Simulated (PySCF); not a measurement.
PySCF input file for Ti(Cl)2(NH2) (Cl2H2NTi), SMILES [NH2][Ti]([Cl])[Cl] (connectivity only; charge and spin as stated), neutral, multiplicity 2, TDA-M06-2X/def2-SVPD. Geometry optimised at r2SCAN-D4/def2-SVP. The spin state was assumed, not searched. The isomer is the one that the SMILES or the coordinates give; other isomers of the formula were not compared. The values are those of a single conformer.

```python
import numpy as np
from pyscf import gto, scf, dft, tdscf

mol = gto.M(
    atom='''
    Ti    0.00000000   -0.00000000    0.24039641
    Cl   -0.00000000    1.98073632   -0.74521991
    Cl   -0.00000000   -1.98073631   -0.74521992
    N     0.00000000   -0.00000001    2.09669182
    H    -0.00000000   -0.83366142    2.68595661
    H    -0.00000000    0.83366141    2.68595661
    ''',
    basis='def2-SVPD',
    charge=0,
    spin=1,
    max_memory=1600,
    verbose=4,
)
mf = dft.UKS(mol, xc='m06-2x').density_fit(auxbasis='def2-universal-jkfit')
mf.grids.level = 4
mf.conv_tol = 1e-9
mf.max_cycle = 100
mf.kernel()
fine, coarse = mf.grids, dft.Grids(mol).set(level=1).build(with_non0tab=True)
for _ in range(3):  # follow internal instabilities
    mf.grids = coarse
    mo, _, stable, _ = mf.stability(return_status=True, nroots=4)
    mf.grids = fine
    if stable:
        break
    mf.kernel(mf.make_rdm1(mo, mf.mo_occ))
mf.grids = dft.Grids(mol).set(level=2).build(with_non0tab=True)  # coarser grid for the response kernel
td = tdscf.TDA(mf)
td.nstates = 10
td.conv_tol = 1e-4
td.positive_eig_threshold = 1e-6
td.kernel(x0=td.get_init_guess(mf, 15))
td.analyze()
```

It prints:

```
PySCF version 2.14.0

[INPUT] verbose = 4
[INPUT] num. atoms = 6
[INPUT] num. electrons = 65
[INPUT] charge = 0
[INPUT] spin (= nelec alpha-beta = 2S) = 1
[INPUT] symmetry False subgroup None
[INPUT] Mole.unit = angstrom
[INPUT] Symbol           X                Y                Z      unit          X                Y                Z       unit  Magmom
[INPUT]  1 Ti     0.000000000000   0.000000000000   0.240396410000 AA    0.000000000000   0.000000000000   0.454283376229 Bohr   0.0
[INPUT]  2 Cl     0.000000000000   1.980736320000  -0.745219910000 AA    0.000000000000   3.743049169779  -1.408261532473 Bohr   0.0
[INPUT]  3 Cl     0.000000000000  -1.980736310000  -0.745219920000 AA    0.000000000000  -3.743049150882  -1.408261551370 Bohr   0.0
[INPUT]  4 N      0.000000000000  -0.000000010000   2.096691820000 AA    0.000000000000  -0.000000018897   3.962173307416 Bohr   0.0
[INPUT]  5 H      0.000000000000  -0.833661420000   2.685956610000 AA    0.000000000000  -1.575391764416   5.075722375365 Bohr   0.0
[INPUT]  6 H      0.000000000000   0.833661410000   2.685956610000 AA    0.000000000000   1.575391745519   5.075722375365 Bohr   0.0

nuclear repulsion = 323.387591371823
number of shells = 50
number of NR pGTOs = 216
number of NR cGTOs = 124
basis = def2-SVPD
ecp = {}


[settings echo left out]
init E= -1825.3023010388
  alpha nocc = 33  HOMO = -0.129984593731817  LUMO = -0.0859094864075276
  beta  nocc = 32  HOMO = -0.350073047478971  LUMO = -0.129984593731817

WARN: HOMO -0.129984593731817 >= LUMO -0.129984593731817

cycle= 1 E= -1825.27657706832  delta_E= 0.0257  |g|= 0.527  |ddm|= 3.05
  alpha nocc = 33  HOMO = -0.37558874408051  LUMO = -0.267529183981682
  beta  nocc = 32  HOMO = -0.374185372359411  LUMO = -0.298380510928131
  HOMO = -0.374185372359  LUMO = -0.298380510928  gap/eV = 2.06276
cycle= 2 E= -1823.11991910213  delta_E= 2.16  |g|= 2.47  |ddm|= 3.31
  alpha nocc = 33  HOMO = -0.313677708324305  LUMO = -0.0914262421322753
  beta  nocc = 32  HOMO = -0.352389165002232  LUMO = -0.129873062523752
  HOMO = -0.313677708324  LUMO = -0.129873062524  gap/eV = 5.00158
cycle= 3 E= -1825.44388824083  delta_E= -2.32  |g|= 0.266  |ddm|= 1.66
  alpha nocc = 33  HOMO = -0.32399407991414  LUMO = -0.0587190377125508
  beta  nocc = 32  HOMO = -0.385691855557111  LUMO = -0.0881625300175206
  HOMO = -0.323994079914  LUMO = -0.0881625300175  gap/eV = 6.41730
cycle= 4 E= -1825.48014526613  delta_E= -0.0363  |g|= 0.067  |ddm|= 0.366
  alpha nocc = 33  HOMO = -0.316290643549844  LUMO = -0.0302819115596986
  beta  nocc = 32  HOMO = -0.363737837218836  LUMO = -0.0718830289175663
  HOMO = -0.31629064355  LUMO = -0.0718830289176  gap/eV = 6.65067
cycle= 5 E= -1825.48357012924  delta_E= -0.00342  |g|= 0.0225  |ddm|= 0.156
  alpha nocc = 33  HOMO = -0.324267530921022  LUMO = -0.0272748423342212
  beta  nocc = 32  HOMO = -0.367460339713514  LUMO = -0.0729916047780139
  HOMO = -0.324267530921  LUMO = -0.072991604778  gap/eV = 6.83757
cycle= 6 E= -1825.48426645166  delta_E= -0.000696  |g|= 0.00938  |ddm|= 0.132
  alpha nocc = 33  HOMO = -0.328921901061521  LUMO = -0.0285271935133788
  beta  nocc = 32  HOMO = -0.366354904428532  LUMO = -0.0721630403098845
  HOMO = -0.328921901062  LUMO = -0.0721630403099  gap/eV = 6.98676
cycle= 7 E= -1825.4844214697  delta_E= -0.000155  |g|= 0.00314  |ddm|= 0.0667
  alpha nocc = 33  HOMO = -0.32894218781836  LUMO = -0.028117898895221
  beta  nocc = 32  HOMO = -0.366860356970374  LUMO = -0.0714533224483889
  HOMO = -0.328942187818  LUMO = -0.0714533224484  gap/eV = 7.00663
cycle= 8 E= -1825.4844437015  delta_E= -2.22e-05  |g|= 0.00103  |ddm|= 0.0192
  alpha nocc = 33  HOMO = -0.329145449581691  LUMO = -0.0282048697852658
  beta  nocc = 32  HOMO = -0.367049547962202  LUMO = -0.0716359271986859
  HOMO = -0.329145449582  LUMO = -0.0716359271987  gap/eV = 7.00719
cycle= 9 E= -1825.48444680588  delta_E= -3.1e-06  |g|= 0.000726  |ddm|= 0.00418
  alpha nocc = 33  HOMO = -0.329079778146486  LUMO = -0.0279853816100326
  beta  nocc = 32  HOMO = -0.367162246527775  LUMO = -0.0715584375122105
  HOMO = -0.329079778146  LUMO = -0.0715584375122  gap/eV = 7.00751
cycle= 10 E= -1825.48444870702  delta_E= -1.9e-06  |g|= 0.000348  |ddm|= 0.00335
  alpha nocc = 33  HOMO = -0.329051361464952  LUMO = -0.0279399006821049
  beta  nocc = 32  HOMO = -0.367337831349328  LUMO = -0.0715394031527548
  HOMO = -0.329051361465  LUMO = -0.0715394031528  gap/eV = 7.00726
cycle= 11 E= -1825.48444968792  delta_E= -9.81e-07  |g|= 0.00016  |ddm|= 0.0034
  alpha nocc = 33  HOMO = -0.329040692325834  LUMO = -0.0279113082925516
  beta  nocc = 32  HOMO = -0.367362382921816  LUMO = -0.0715746120216059
  HOMO = -0.329040692326  LUMO = -0.0715746120216  gap/eV = 7.00601
cycle= 12 E= -1825.48444980931  delta_E= -1.21e-07  |g|= 9.9e-05  |ddm|= 0.00112
  alpha nocc = 33  HOMO = -0.329025620549529  LUMO = -0.027890825997762
  beta  nocc = 32  HOMO = -0.367382040189887  LUMO = -0.0715727318562327
  HOMO = -0.32902562055  LUMO = -0.0715727318562  gap/eV = 7.00565
cycle= 13 E= -1825.48444985042  delta_E= -4.11e-08  |g|= 4.64e-05  |ddm|= 0.000708
  alpha nocc = 33  HOMO = -0.329027599274494  LUMO = -0.0278921222694017
  beta  nocc = 32  HOMO = -0.367368405905041  LUMO = -0.0715678709790981
  HOMO = -0.329027599274  LUMO = -0.0715678709791  gap/eV = 7.00584
cycle= 14 E= -1825.48444986176  delta_E= -1.13e-08  |g|= 2.33e-05  |ddm|= 0.000297
  alpha nocc = 33  HOMO = -0.329029528463828  LUMO = -0.0278961054321631
  beta  nocc = 32  HOMO = -0.367368297579941  LUMO = -0.0715702621053107
  HOMO = -0.329029528464  LUMO = -0.0715702621053  gap/eV = 7.00582
cycle= 15 E= -1825.4844498648  delta_E= -3.04e-09  |g|= 1.42e-05  |ddm|= 0.000179
  alpha nocc = 33  HOMO = -0.329026995753964  LUMO = -0.027894669315619
  beta  nocc = 32  HOMO = -0.367361365867061  LUMO = -0.071567897651196
  HOMO = -0.329026995754  LUMO = -0.0715678976512  gap/eV = 7.00582
cycle= 16 E= -1825.48444986524  delta_E= -4.47e-10  |g|= 5.48e-06  |ddm|= 6.32e-05
  alpha nocc = 33  HOMO = -0.32902684581313  LUMO = -0.0278955633741921
  beta  nocc = 32  HOMO = -0.367362708900677  LUMO = -0.0715680257180393
  HOMO = -0.329026845813  LUMO = -0.071568025718  gap/eV = 7.00581
Extra cycle  E= -1825.48444986529  delta_E= -4.59e-11  |g|= 4.99e-06  |ddm|= 1.57e-05
converged SCF energy = -1825.48444986529  <S^2> = 0.75580238  2S+1 = 2.005794
tot grids = 30152
uhf_internal: lowest eigs of H = [0.01716005 0.06971632 0.08622497 0.1495365 ]
<class 'pyscf.df.df_jk.DFUKS'> wavefunction is stable in the internal stability analysis
tot grids = 58488
Overwritten attributes  positive_eig_threshold  of <class 'pyscf.tdscf.uks.TDA'>


******** <class 'pyscf.tdscf.uks.TDA'> for <class 'pyscf.df.df_jk.DFUKS'> ********
nstates = 10
deg_eia_thresh = 1.000e-03
wfnsym = None
conv_tol = 0.0001
eigh lindep = 1e-12
eigh level_shift = 0
eigh max_cycle = 100


Excitation energies (eV)
[0.03516328 0.75179589 0.98871322 1.83912646 4.43355921 4.48330042
 4.54804448 4.77762693 5.06750997 5.17674677]

** Excitation energies and oscillator strengths **
Excited State   1:      0.03516 eV  35259.56 nm  f=0.0000
      25a ->   34a      0.11584
      26a ->   34a     -0.17321
      33a ->   34a     -0.96280
      33a ->   63a     -0.11094
Excited State   2:      0.75180 eV   1649.17 nm  f=0.0001
      25a ->   36a     -0.12713
      26a ->   36a      0.14005
      33a ->   36a      0.95854
      33a ->   41a      0.14059
Excited State   3:      0.98871 eV   1254.00 nm  f=0.0005
      25a ->   35a      0.10407
      26a ->   35a     -0.14739
      33a ->   35a     -0.96451
      33a ->   51a     -0.12554
Excited State   4:      1.83913 eV    674.15 nm  f=0.0019
      25a ->   37a      0.10863
      26a ->   37a     -0.13144
      33a ->   37a     -0.95838
      33a ->   55a      0.14422
Excited State   5:      4.43356 eV    279.65 nm  f=0.0073
      32a ->   36a      0.78375
      32a ->   41a      0.17023
      32b ->   36b     -0.47720
      32b ->   39b     -0.30670
Excited State   6:      4.48330 eV    276.55 nm  f=0.0000
      32a ->   35a      0.97916
      32b ->   35b     -0.15836
Excited State   7:      4.54804 eV    272.61 nm  f=0.0005
      30a ->   34a      0.10556
      32a ->   34a      0.98342
      32b ->   34b     -0.12374
Excited State   8:      4.77763 eV    259.51 nm  f=0.0033
      32a ->   37a      0.14122
      30b ->   33b     -0.24244
      32b ->   33b     -0.92090
      32b ->   37b     -0.10780
      32b ->   38b     -0.18096
Excited State   9:      5.06751 eV    244.66 nm  f=0.0000
      32a ->   35a     -0.15610
      32b ->   35b     -0.97871
Excited State  10:      5.17675 eV    239.50 nm  f=0.0015
      30a ->   37a      0.10377
      32a ->   37a      0.95648
      32b ->   33b      0.14121
      32b ->   37b     -0.15609

** Transition electric dipole moments (AU) **
state          X           Y           Z        Dip. S.      Osc.
  1        -0.0000      0.0000     -0.0000      0.0000      0.0000
  2        -0.0896     -0.0000     -0.0000      0.0080      0.0001
  3         0.0000     -0.1453      0.0000      0.0211      0.0005
  4        -0.0000      0.0000      0.2075      0.0430      0.0019
  5         0.0000     -0.0000      0.2590      0.0671      0.0073
  6         0.0000      0.0000     -0.0000      0.0000      0.0000
  7        -0.0000     -0.0661     -0.0000      0.0044      0.0005
  8        -0.1678      0.0000      0.0000      0.0282      0.0033
  9        -0.0000     -0.0000      0.0000      0.0000      0.0000
 10         0.1078     -0.0000     -0.0000      0.0116      0.0015

** Transition velocity dipole moments (imaginary part, AU) **
state          X           Y           Z        Dip. S.      Osc.
  1        -0.0000      0.0000      0.0000      0.0000      0.0000
  2         0.0072      0.0000      0.0000      0.0001      0.0012
  3         0.0000      0.0041      0.0000      0.0000      0.0003
  4         0.0000     -0.0000     -0.0028      0.0000      0.0001
  5        -0.0000      0.0000      0.0085      0.0001      0.0003
  6         0.0000     -0.0000     -0.0000      0.0000      0.0000
  7         0.0000      0.0037     -0.0000      0.0000      0.0001
  8         0.0049     -0.0000      0.0000      0.0000      0.0001
  9        -0.0000      0.0000      0.0000      0.0000      0.0000
 10        -0.0189     -0.0000     -0.0000      0.0004      0.0013

** Transition magnetic dipole moments (imaginary part, AU) **
state          X           Y           Z
  1        -0.0000     -0.0000      1.6081
  2        -0.0000      1.3153      0.0000
  3        -0.1441     -0.0000      0.0000
  4         0.0000      0.0000      0.0000
  5        -0.0000     -0.0000      0.0000
  6         0.0000     -0.0000      0.3185
  7        -0.4513      0.0000      0.0000
  8         0.0000      0.7450      0.0000
  9        -0.0000      0.0000     -0.4634
 10        -0.0000     -0.5285     -0.0000
```

The calculation finished and met its thresholds.

Cost: around 12 core-minutes (rough).
